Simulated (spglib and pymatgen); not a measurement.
YbCdCu4: cubic, a = 7.1574 Å, b = 7.1574 Å, c = 7.1574 Å, α = 90.00°, β = 90.00°, γ = 90.00°.

Question: Compute d for (-1 2 0) and (221) and their interplanar angle.

Answer: d(-1 2 0) = 3.201 Å, d(221) = 2.386 Å, angle between normals 72.7°; both lie in the zone [2 1 -6].

Question: Give the spacings of the planes (1 -2 2) and (0 -1 1) and the angle between them.

Answer: d(1 -2 2) = 2.386 Å, d(0 -1 1) = 5.061 Å, angle between normals 19.5°; both lie in the zone [0 -1 -1].

Question: Compute d for (-1 -2 3) and (133) and their interplanar angle.

Answer: d(-1 -2 3) = 1.913 Å, d(133) = 1.642 Å, angle between normals 83.0°; both lie in the zone [-15 6 -1].

Structure: Materials Project mp-12009, relaxed with DFT. By spglib and pymatgen, symprec 0.01 Å.
